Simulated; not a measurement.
# HfH3 (Pm-3m): phonons and vibrational spectra, part 2 of 2

Wanted: phonon frequencies of HfH3 (Pm-3m) and what follows from them.

DFT PBEsol, scalar-relativistic, plane waves, PAW.

So far. Step 3 (Relaxing to small forces for the phonons): The forces vanish by symmetry and the pressure is 0.000 GPa, within the tolerances set. The cell now holds 7.14 Å³/atom. The relaxed cell has a = 3.057 Å (conventional setting).

## (4) Zone-centre response

The zone centre comes first: it holds the modes that light can see, as far as symmetry allows. No field response is asked, since the mesh shows no gap.

input.yaml reads:

```yaml
crystal:
  lattice:
    - [3.0570214369, 0.0, 0.0]
    - [0.0, 3.0570214369, 0.0]
    - [0.0, 0.0, 3.0570214369]
  atoms:
    - { symbol: Hf, position: [0.0, 0.0, 0.0] }
    - { symbol: H, position: [0.0, 0.5, 0.5] }
    - { symbol: H, position: [0.5, 0.0, 0.5] }
    - { symbol: H, position: [0.5, 0.5, 0.0] }
kpoints:
  mp_grid: { grid: [12, 12, 12] }
hamiltonian:
  xc: pbesol
scf:
  occupations: { method: methfessel_paxton, width: 0.15 }
output:
  eigenvalues: true
phonons:
  method: dfpt
```

Run with:

```bash
$ dft run input.yaml --threads 4 --pin off --max-ram 7168MiB --backend cpu --events-out ev --progress --plain --runs-dir out
```

Numbers of over 12 decimals in the logs are rounded to 6 here.

Output:

```text
zone centre: on kpoints.mp_grid the ground state, and the responses unless they are solved on pairs of k-points, stand on 343 of the mesh's 1728 k-points, reduced under 8 symmetry operations, with k and −k counted as one. Each operation leaves every solved displacement unchanged or reverses it
[...]
Crystal: 4 atoms, lattice volume = 28.569 Å³
Basis set: ecut = 420 eV, 587 PW (Γ), exchange–correlation on 48×48×48 points (8 copies of the dense FFT grid, shifted against one another)
Bands: 19, of which v1, the nominal top of the filled ones, is band 15 counted from 1 (14 counted from 0)
Symmetry: 48 space group operations
k-points: 343 of 1728 (irreducible under 8 space group operations)
[...]
SCF iter   1: F=—  HF=-15646.174457 eV  |F-HF|=—  |Δ(HF+E_count)|=         —  Δρ=1.02e-2  dr2=1.98e-2  ethr=1.77e-3  ⟨swp⟩=4.2  Hψ=25197  notcnv=0
[...]
SCF iter   7: F=-15646.168225 eV  HF=-15646.168225 eV  |F-HF|=1.09e-11  |Δ(HF+E_count)|=  1.56e-10  S|Δr|=    0.00e0  Δρ=3.37e-7  dr2=7.33e-12  ethr=1.00e-12  ⟨swp⟩=5.3  Hψ=36412  notcnv=0
SCF 1 converged in 7 iterations: F = -15646.168225 eV  dr2 = 7.33e-12
[...]
DFPT response loops at Γ: preconditioner auto → Kerker (q_TF=auto, 2.735 Å⁻¹) (partly filled bands, converged f_vac=0.000); β = 1.00, the filter's whole step (`scf.mixing.beta` (0.50) is not read by the response loops under this deck's `scf.mixing.preconditioner`; to damp them name `kerker` or `kerker_dos`, under which they read `scf.mixing.beta`, and type it under 1.00, their step now; both keys bind the ground state too); Broyden in place of MSR1
SCF converged after 7 iterations
[...]
Free energy (F): -15646.168225 eV
[...]
Internal energy: -15646.168238 eV  (E = F + TS)
E sigma→0 (E₀):  -15646.168228 eV
Entropy (-TS):   0.000013 eV (0.003 meV/atom)
Fermi energy:    17.023552 eV
[...]
--- Band table (eV; the first three rows and the last of 343) ---
  k-point 0: bands = [... 11 lower, 5.3335, 12.4910, 12.4910, 21.6387, 21.6387, 21.6387, 23.5424, 23.5424]
  k-point 1: bands = [... 11 lower, 5.4839, 12.5039, 12.5961, 21.1862, 21.1862, 21.6613, 23.0368, 23.0811]
  k-point 2: bands = [... 11 lower, 5.9176, 12.4643, 12.9080, 20.2940, 20.2940, 21.7238, 21.9458, 22.2555]
  k-point 342: bands = [... 11 lower, 10.6310, 10.6310, 10.6310, 20.3369, 22.7476, 22.7476, 22.7476, 23.9698]
--- Phonons (Γ-DFPT): 3 representative perturbations + reference, on 343 of 1728 k-points (Σ response iterations 9) ---
  k mesh reduced under 8 symmetry operations, with k and −k counted as one. Each operation leaves every solved displacement unchanged or reverses it
  ASR residual: 8.861e-5 → 0.000e0 eV/Å²; symmetrization residual: 1.253e-7 eV/Å²
  ASR residual per site (eV/Å²): 2.02e-6 8.86e-5 8.86e-5 8.86e-5
  Γ frequencies (cm⁻¹): 0.00 0.00 0.00 722.09 722.09 722.09 966.18 966.18 966.18 1047.39 1047.39 1047.39
  non-analytic LO–TO correction: not included (Born effective charges unavailable; polar crystals: no LO–TO splitting at Γ)
```

Run time: 21 s. Hardware: 4 threads of Arm Neoverse V1, shared host; peak memory 0.83 GiB; 71 s of CPU time.

In the SCF lines HF is the Harris–Foulkes energy and dr2 the Hartree energy of the density residual, in eV; the loop may stop once dr2 is under the threshold and the program's other checks hold. Hψ counts applications of the Hamiltonian.

Numbers from this step:

```yaml
sum_rule_residual_before_enforcement: 8.86e-5 eV/Å²
point_group: m-3m
highest_optical_mode_at_the_zone_centre_no_lo_to_term: 1047 cm⁻¹
lowest_optical_zone_centre_mode: 722.1 cm⁻¹
```

Patterns of degenerate modes are one choice out of their space. The modes at Γ (shares of kinetic energy by element, %):

```csv
mode,frequency (cm⁻¹),symmetry,Hf %,H %
1,0.0,acoustic,98,2
2,0.0,acoustic,98,2
3,0.0,acoustic,98,2
4,722.1,T1u,2,98
5,722.1,T1u,2,98
6,722.1,T1u,2,98
7,966.2,T2u,0,100
8,966.2,T2u,0,100
9,966.2,T2u,0,100
10,1047.4,T1u,0,100
11,1047.4,T1u,0,100
12,1047.4,T1u,0,100
```

Displacements in mode 4 (722.1 cm⁻¹), the largest set to 1:
```
Hf1  0.00  0.01 -0.01
H2   0.00 -0.64  0.67
H3   0.00 -0.95  0.67
H4   0.00 -0.64  1.00
```

Displacements in mode 7 (966.2 cm⁻¹), the largest set to 1:
```
Hf1  0.00  0.00  0.00
H2   0.00  1.00 -0.51
H3  -0.06  0.00  0.51
H4   0.06 -1.00  0.00
```

Before it was imposed, the acoustic sum rule was missed by 8.9e-5 eV/Å². Small misses are needed for a sound result but don't prove that mesh and cutoff are converged. The lowest optical mode is real, 722 cm⁻¹.

## (5) Response at finite wavevector

Stability and thermal properties need the whole zone. Linear response on a 4×4×4 q mesh gives force constants as far as a supercell of that size would.

Changes to input.yaml since step 4:

```diff
@@ -20 +20,8 @@
   method: dfpt
+  qmesh: [4, 4, 4]
+  temperatures: { t_max: 1000, t_step: 50 }
+  qpath:
+    path:
+      - [[0.0, 0.0, 0.0], [0.0, 0.5, 0.0], [0.5, 0.5, 0.0], [0.0, 0.0, 0.0], [0.5, 0.5, 0.5], [0.0, 0.5, 0.0]]
+      - [[0.5, 0.5, 0.5], [0.5, 0.5, 0.0]]
+    npoints: 10
```

Output:

```text
[...]
Crystal: 4 atoms, lattice volume = 28.569 Å³
Basis set: ecut = 420 eV, 587 PW (Γ), exchange–correlation on 48×48×48 points (8 copies of the dense FFT grid, shifted against one another)
Bands: 19, of which v1, the nominal top of the filled ones, is band 15 counted from 1 (14 counted from 0)
Symmetry: 48 space group operations
k-points: 84 of 1728
[...]
SCF iter   1: F=—  HF=-15646.174447 eV  |F-HF|=—  |Δ(HF+E_count)|=         —  Δρ=1.02e-2  dr2=1.98e-2  ethr=1.77e-3  ⟨swp⟩=4.3  Hψ=6178  notcnv=0
[...]
SCF iter   7: F=-15646.168225 eV  HF=-15646.168225 eV  |F-HF|=7.28e-12  |Δ(HF+E_count)|=  1.56e-10  S|Δr|=    0.00e0  Δρ=3.35e-7  dr2=7.22e-12  ethr=1.00e-12  ⟨swp⟩=5.5  Hψ=9001  notcnv=0
SCF 1 converged in 7 iterations: F = -15646.168225 eV  dr2 = 7.22e-12
[...]
phonons: the bands overlap, so this run is a metal and interpolates without the dipole-dipole term. If the crystal is really an insulator or semiconductor, its LO-TO splitting is missing
NSCF: frozen V_eff on 84 k-points
[...]
DFPT response loops at q = (0, 0, 0) (fractional): preconditioner auto → Kerker (q_TF=auto, 2.735 Å⁻¹) (partly filled bands, converged f_vac=0.000); β = 1.00, the filter's whole step (`scf.mixing.beta` (0.50) is not read by the response loops under this deck's `scf.mixing.preconditioner`; to damp them name `kerker` or `kerker_dos`, under which they read `scf.mixing.beta`, and type it under 1.00, their step now; both keys bind the ground state too); Broyden in place of MSR1
[...]
SCF converged after 7 iterations
[...]
Free energy (F): -15646.168225 eV
[...]
Internal energy: -15646.168238 eV  (E = F + TS)
E sigma→0 (E₀):  -15646.168228 eV
Entropy (-TS):   0.000013 eV (0.003 meV/atom)
Fermi energy:    17.023552 eV
[...]
--- Band table (eV; the first three rows and the last of 84) ---
  k-point 0: bands = [... 11 lower, 5.3335, 12.4910, 12.4910, 21.6387, 21.6387, 21.6387, 23.5424, 23.5424]
  k-point 1: bands = [... 11 lower, 5.4839, 12.5039, 12.5961, 21.1862, 21.1862, 21.6613, 23.0368, 23.0811]
  k-point 2: bands = [... 11 lower, 5.9176, 12.4643, 12.9080, 20.2940, 20.2940, 21.7238, 21.9458, 22.2555]
  k-point 83: bands = [... 11 lower, 10.6310, 10.6310, 10.6310, 20.3369, 22.7476, 22.7476, 22.7476, 23.9698]
--- Phonons (Γ-DFPT): 3 representative perturbations + reference (Σ response iterations 9) ---
  ASR residual: 8.749e-5 → 0.000e0 eV/Å²; symmetrization residual: 6.389e-8 eV/Å²
  ASR residual per site (eV/Å²): 5.17e-6 8.75e-5 8.75e-5 8.75e-5
[...]
--- Phonons (arbitrary-q DFPT): 10 irreducible q on the 4×4×4 mesh ---
  q = [0.0000, 0.0000, 0.0000] (star 1, of the zone-centre solve; hermiticity 2.15e-8, symmetrization 1.33e-11): -0.00 -0.00 0.00 722.09 722.09 722.09 966.18 966.18 966.18 1047.39 1047.39 1047.39
  q = [0.0000, 0.0000, 0.2500] (star 6, 7 solved perturbations in 3612 linear systems a pass and spin channel, the states on 588 of 1728 k-point pairs; hermiticity 9.48e-9, symmetrization 2.68e-12): 65.59 65.59 135.42 777.92 777.92 798.90 979.05 979.05 1011.87 1022.78 1058.19 1058.19
[...]
q = [0.0000, 0.2500, -0.5000] (star 12, 12 solved perturbations on 588 of 1728 k-point pairs; hermiticity 6.57e-9, symmetrization 1.59e-13): 98.01 133.27 189.95 794.43 875.10 901.45 912.15 982.77 1003.36 1036.78 1105.37 1136.33
[...]
sum rule: each row above includes the acoustic sum rule's correction from the zone centre's row sums; it moved no ω² by more than (4.86 cm⁻¹)²
  mesh force constants: q→R imaginary residual 9.08e-19; ASR residual 8.749e-5 → 0.000e0 eV/Å²; symmetrization residual 1.066e-14 eV/Å²
  interpolated dispersion: 62 rows × 12 modes
  density of states and harmonic sums: on the 20×20×20 q-mesh, interpolated from the force constants of a 4×4×4 supercell (no non-analytic term)
  largest difference from the sums on the solved wave vectors: F 1.12e-2 eV, S 1.52e-5 and C_V 4.00e-6 eV/K
  zero-point energy: 0.552045 eV/cell   skipped modes (ω ≤ 0): 3   left out of the sums: 3.13e-5 of the cell's modes: C_V's classical limit lies that fraction below 3 k_B per atom; for a crystal, a wire or a layer, F and S can be off by more, and a phonons.interpolated_qmesh denser along its periods is the remedy for the sampling
```

Run time: 8.6 min. Hardware: 4 threads; peak memory 2.5 GiB.

Numbers from this step:

```
sum-rule residual before enforcement                       : 8.75e-5 eV/Å²
lowest frequency on the path                               : 0 cm⁻¹
highest frequency on the path or at a solved wavevector    : 1223 cm⁻¹
mean frequency                                             : 742.1 cm⁻¹
Debye temperature (second moment)                          : 1542 K
logarithmic mean frequency                                 : 564.4 cm⁻¹
lowest mode on the q mesh (acoustic modes at Γ apart)      : 65.59 cm⁻¹
zero-point energy per atom                                 : 138.0 meV
heat capacity at 300 K                                     : 10.45 J/(mol atoms K)
vibrational entropy at 300 K                               : 10.89 J/(mol atoms K)
edges of the widest gap between branches, on path and mesh : 203.3, 629.8 cm⁻¹
```

Frequencies (cm⁻¹) solved at each irreducible wavevector; negative means imaginary. Frequencies by wavevector, by row:

```
q in reciprocal lattice units  star  mode 1  mode 2  mode 3  mode 4  mode 10  mode 11  mode 12
                        0 0 0     1       0       0       0   722.1     1047     1047     1047
                     0 0 0.25     6    65.6    65.6   135.4   777.9     1023     1058     1058
                     0 0 -0.5     3      97      97   203.3   846.2     1047     1113     1113
                  0 0.25 0.25    12    80.6     124   145.2   629.8     1047     1057     1117
                  0 0.25 -0.5    12      98   133.3   189.9   794.4     1037     1105     1136
                  0 -0.5 -0.5     3    99.2   139.5   139.5   766.7     1093     1093     1223
               0.25 0.25 0.25     8   124.8   124.8   151.2   716.5     1085     1085     1186
               0.25 0.25 -0.5    12   125.2   138.8   177.1   787.9     1049     1089     1186
               0.25 -0.5 -0.5     6   127.5     140     140   747.6     1090     1090     1182
               -0.5 -0.5 -0.5     1   137.1   137.1   137.1   716.4     1116     1116     1116
```

Interpolated from a 4×4×4 q mesh. Phonon branches along the path, in cm⁻¹:

| point | branch 1 | branch 2 | branch 3 | branch 4 | branch 9 | branch 10 | branch 11 | branch 12 |
| --- | --- | --- | --- | --- | --- | --- | --- | --- |
| Γ | 0 | 0 | 0 | 722 | 966 | 1047 | 1047 | 1047 |
| halfway | 66 | 66 | 135 | 778 | 1012 | 1023 | 1058 | 1058 |
| X | 97 | 97 | 203 | 846 | 1009 | 1047 | 1113 | 1113 |
| halfway | 98 | 133 | 190 | 794 | 1003 | 1037 | 1105 | 1136 |
| M | 99 | 140 | 140 | 767 | 936 | 1093 | 1093 | 1223 |
| halfway | 81 | 124 | 145 | 630 | 1026 | 1047 | 1057 | 1117 |
| Γ | 0 | 0 | 0 | 722 | 966 | 1047 | 1047 | 1047 |
| halfway | 125 | 125 | 151 | 716 | 925 | 1085 | 1085 | 1186 |
| R | 137 | 137 | 137 | 716 | 1008 | 1116 | 1116 | 1116 |
| halfway | 125 | 139 | 177 | 788 | 966 | 1049 | 1089 | 1186 |
| X | 97 | 97 | 203 | 846 | 1009 | 1047 | 1113 | 1113 |
| jump to R | 137 | 137 | 137 | 716 | 1008 | 1116 | 1116 | 1116 |
| halfway | 128 | 140 | 140 | 748 | 983 | 1090 | 1090 | 1182 |
| M | 99 | 140 | 140 | 767 | 936 | 1093 | 1093 | 1223 |

The phonon density of states has structure finer than the step of the table below, so its rows give means over 50 cm⁻¹, whole bins alone (the curve runs from 5 to 1225 cm⁻¹). Peaks (cm⁻¹: height): 145.0: 0.0475, 885.0: 0.0264, 1085.0: 0.0560, 1195.0: 0.0139.

Tetrahedra on a 20×20×20 mesh, mean over bins of 10 cm-1. Interpolated from a 4×4×4 q mesh. Phonon density of states against wavenumber; means over each step:

wavenumber (cm⁻¹), phonon density of states (1/cm⁻¹/cell) and a bar:
```
       50     0.0033 ####
      100     0.0234 #########################
      150     0.0279 ##############################
      200     0.0053 ######
      250     0.0000 
      300     0.0000 
      350     0.0000 
      400     0.0000 
      450     0.0000 
      500     0.0000 
      550     0.0000 
      600     0.0000 
      650     0.0019 ##
      700     0.0049 #####
      750     0.0126 #############
      800     0.0187 ####################
      850     0.0194 #####################
      900     0.0244 ##########################
      950     0.0221 ########################
     1000     0.0171 ##################
     1050     0.0193 #####################
     1100     0.0254 ###########################
     1150     0.0071 ########
     1200     0.0070 ########
```

The partial phonon density of states has structure finer than the step of the table below, so its rows give means over 50 cm⁻¹, whole bins alone (the curve runs from -10 to 1268 cm⁻¹). Peaks (cm⁻¹: height): H 889.9: 0.0251, 1082.7: 0.0416; Hf 142.7: 0.0366.

Phonopy on the run's constants, 19x19x19 mesh, Gaussian sigma 9.1 cm-1. Interpolated from a 4×4×4 q mesh. Table of partial phonon density of states by wavenumber; means over each step; values in 1/cm⁻¹/cell:

```csv
wavenumber (cm⁻¹),H,Hf
50,3.5e-5,0.00368
100,6.3e-5,0.0231
150,3.6e-5,0.0272
200,2.4e-6,0.00575
250,0,6.8e-6
300,0,0
350,0,0
400,0,0
450,0,0
500,0,0
550,0,0
600,6.2e-5,0
650,0.00196,6.3e-6
700,0.00503,2.1e-5
750,0.0123,2.6e-5
800,0.0186,2.0e-5
850,0.0194,1.3e-5
900,0.0244,1.6e-5
950,0.0219,1.0e-5
1000,0.0170,9.3e-6
1050,0.0203,9.1e-6
1100,0.0247,7.2e-6
1150,0.00728,0
1200,0.00684,0
```

Harmonic thermodynamic functions per atom, from the density of states. Interpolated from a 4×4×4 q mesh. Thermodynamic functions, by row:

| T (K) | F_vib (meV/atom) | S (J/mol-atom/K) | C_V (J/mol-atom/K) |
| --- | --- | --- | --- |
| 0 | 138 | 0 | 0 |
| 50 | 137.9 | 1.015 | 2.375 |
| 100 | 136.7 | 3.521 | 4.709 |
| 200 | 130.9 | 7.441 | 6.952 |
| 300 | 121.4 | 10.89 | 10.45 |
| 400 | 108.3 | 14.39 | 13.93 |
| 500 | 91.6 | 17.8 | 16.62 |
| 600 | 71.47 | 21.02 | 18.56 |
| 700 | 48.12 | 23.99 | 19.95 |
| 800 | 21.82 | 26.72 | 20.95 |
| 900 | -7.19 | 29.23 | 21.69 |
| 1000 | -38.7 | 31.55 | 22.25 |

Harmonic mean-square displacement, third of the trace. Interpolated from a 4×4×4 q mesh. Mean square displacements, by row:

```
T (K)  Hf1 U_eq (Å²)  H2 U_eq (Å²)  H3 U_eq (Å²)  H4 U_eq (Å²)
    0        8.10e-4       0.01816       0.01816       0.01816
  100        0.00134       0.01838       0.01838       0.01838
  300        0.00345       0.01956       0.01956       0.01956
  600         0.0068       0.02474       0.02474       0.02474
```

Symmetry leaves 10 wavevectors to solve. The lowest mode among them, the acoustic zeros apart, lies at q = (0, 0, 0.25) and is real, 65.6 cm⁻¹.

## (6) Isotope substitution, element H, natural mass 1.008 amu

An isotope changes the mass and not the force constants, so no new electronic calculation is needed; the shifts show which modes move this element.

The same force constants with the mass of H changed from 1.008 to 2.014 u (phonopy, no LO-TO term). Both lists are sorted by frequency; levels can cross, so a row need not hold one and the same mode. Modes under 3 cm⁻¹ are left out. Isotope shifts, by row, the first 40 of 45 rows:

```csv
q,rank,natural mass (cm⁻¹),changed mass (cm⁻¹)
0 0 0,4,722.1,514.9
0 0 0,5,722.1,514.9
0 0 0,6,722.1,514.9
0 0 0,7,966.2,683.5
0 0 0,8,966.2,683.5
0 0 0,9,966.2,683.5
0 0 0,10,1047,741.2
0 0 0,11,1047,741.2
0 0 0,12,1047,741.2
0 0 0.25,1,65.59,65.32
0 0 0.25,2,65.59,65.32
0 0 0.25,3,135.4,135.1
0 0 0.25,4,777.9,552.4
0 0 0.25,5,777.9,552.4
0 0 0.25,6,798.9,566.5
0 0 0.25,7,979,692.7
0 0 0.25,8,979,692.7
0 0 0.25,9,1012,715.8
0 0 0.25,10,1023,723.8
0 0 0.25,11,1058,748.9
0 0 0.25,12,1058,748.9
0 0 -0.5,1,96.96,96.86
0 0 -0.5,2,96.96,96.86
0 0 -0.5,3,203.3,203.3
0 0 -0.5,4,846.2,598.7
0 0 -0.5,5,846.2,598.7
0 0 -0.5,6,864.3,611.5
0 0 -0.5,7,949.2,672.1
0 0 -0.5,8,949.2,672.1
0 0 -0.5,9,1009,714.1
0 0 -0.5,10,1047,740.7
0 0 -0.5,11,1113,787.6
0 0 -0.5,12,1113,787.6
0 0.25 0.25,1,80.64,80.45
0 0.25 0.25,2,124,123.9
0 0.25 0.25,3,145.2,145.2
0 0.25 0.25,4,629.8,445.9
0 0.25 0.25,5,828.5,587.1
0 0.25 0.25,6,863.7,611.2
0 0.25 0.25,7,921.8,652.1
```

A mode of this element alone would shift by -29.26 %. The highest zone-centre frequency without the field goes from 1047.4 to 741.2 cm⁻¹ (-29.2 %). The product of the frequency ratios over all optical modes at Γ is 0.045; the product rule, (m/m′)^(3k/2) (M′/M)^(3/2) with k = 3 such atoms and M the mass of the cell, gives 0.045.

## (7) Another isotope, element Hf, natural mass 178.486 amu

The same for Hf, from 178.49 to 173.94 u.

A mode of this element alone would shift by +1.30 %. The highest zone-centre frequency without the field goes from 1047.4 to 1047.4 cm⁻¹ (+0.0 %). The product of the frequency ratios over all optical modes at Γ is 1.001; the product rule, (m/m′)^(3k/2) (M′/M)^(3/2) with k = 1 such atoms and M the mass of the cell, gives 1.001.

## (8) Summary of results

| Item | Value |
| --- | --- |
| space group after relaxation (within 0.01 Å) | Pm-3m |
| volume per atom | 7.14 Å³ |
| electronic character | no gap on this mesh |
| highest optical mode at the zone centre (no LO-TO term) | 1047 cm⁻¹ |
| lowest optical zone-centre mode | 722 cm⁻¹ |
| lowest mode on the q mesh (acoustic modes at Γ apart) | 65.6 cm⁻¹ |
| highest frequency on the path or at a solved wavevector | 1223 cm⁻¹ |
| zero-point energy per atom | 138 meV |
| heat capacity at 300 K | 10.4 J/(mol atoms K) |
| vibrational entropy at 300 K | 10.9 J/(mol atoms K) |
| Debye temperature (second moment) | 1542 K |
| imaginary modes on the 4×4×4 q mesh | none |

In words: The structure is a minimum as far as tested: no mode is imaginary at the 10 irreducible wavevectors of the 4×4×4 mesh, and the softest away from the acoustic zeros lies at 66 cm⁻¹. The optical modes at Γ span 722 to 1047 cm⁻¹. The highest mode in this list at Γ, 1047.4 cm⁻¹, is mostly motion of H (100 % of the kinetic energy). On the path and the mesh, the widest gap between branches runs from 203 to 630 cm⁻¹. With no gap, or one that is small against the smearing, the frequencies hang on the k mesh and the smearing, most of all near Kohn anomalies. The phonon runs are without spin polarisation, although the cell has an odd electron count. Spin-orbit coupling is left out, which can matter for the heavy elements here. These are harmonic frequencies at zero temperature: anharmonic shifts, linewidths and thermal expansion are left out.

[Logs are printed without paths, hosts, clocks, repeated set-up lines and the standing remarks that a program may print on its own settings, such as how far it seeks lower states.]

[Hosts, paths, dates, database ids (printed as entryN), source tags and the programs' standing remarks are cut or masked in the printed files.]
